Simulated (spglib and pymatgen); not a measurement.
```cif
data_As4Gd4S4
_chemical_formula_sum 'Gd4 As4 S4'
_space_group_name_H-M_alt 'Pnma'
_space_group_IT_number 62
_space_group_name_Hall '-P 2ac 2n'
_cell_length_a 17.12879
_cell_length_b 3.84521
_cell_length_c 3.89143
_cell_angle_alpha 90.000
_cell_angle_beta 90.000
_cell_angle_gamma 90.000
loop_
_atom_site_label
_atom_site_type_symbol
_atom_site_symmetry_multiplicity
_atom_site_Wyckoff_symbol
_atom_site_fract_x
_atom_site_fract_y
_atom_site_fract_z
_atom_site_occupancy
Gd1 Gd 4 c 0.35404 0.25000 0.26361 1
As1 As 4 c 0.00137 0.75000 0.28741 1
S1 S 4 c 0.18668 0.25000 0.26094 1
```

Question: List the strongest reflections for Cu Kα radiation (λ = 1.54184 Å).

Answer: Simulated powder pattern, Cu Kα, λ = 1.54184 Å (kinematic, ideal powder, no thermal factors, no anomalous dispersion; the 30 strongest lines at most, above 1 %, up to 2θ = 90°):

| 2θ (°) | d (Å) | I/Imax (%) | hkl |
|---|---|---|---|
| 20.74 | 4.282 | 8.8 | (400) |
| 25.14 | 3.543 | 54 | (201) |
| 25.39 | 3.508 | 55 | (210) |
| 31.33 | 2.855 | 46 | (600) |
| 32.74 | 2.735 | 23 | (011) |
| 34.42 | 2.606 | 62 | (211) |
| 39.08 | 2.305 | 100 | (411) |
| 39.14 | 2.302 | 21 | (601) |
| 39.31 | 2.292 | 18 | (610) |
| 42.21 | 2.141 | 6.8 | (800) |
| 46.68 | 1.946 | 22 | (002) |
| 47.28 | 1.923 | 23 | (020) |
| 48.53 | 1.876 | 10 | (801)+(220) |
| 48.68 | 1.871 | 12 | (810) |
| 53.88 | 1.701 | 15 | (212) |
| 54.29 | 1.690 | 14 | (221) |
| 57.30 | 1.608 | 15 | (602) |
| 57.82 | 1.595 | 16 | (620) |
| 62.63 | 1.483 | 8.8 | (612) |
| 62.99 | 1.476 | 9.9 | (621) |
| 64.15 | 1.452 | 22 | (10 1 1) |
| 68.63 | 1.368 | 14 | (022) |
| 69.74 | 1.349 | 7.7 | (812) |
| 70.08 | 1.343 | 6.7 | (821) |
| 70.24 | 1.340 | 7.5 | (12 0 1) |
| 77.37 | 1.233 | 12 | (622) |
| 81.47 | 1.181 | 9.7 | (413) |
| 82.35 | 1.171 | 12 | (431) |
| 88.73 | 1.103 | 7.1 | (12 1 2) |
| 89.05 | 1.099 | 8.4 | (12 2 1) |

Structure: Materials Project mp-1101897, relaxed with DFT. By spglib and pymatgen, symprec 0.01 Å.
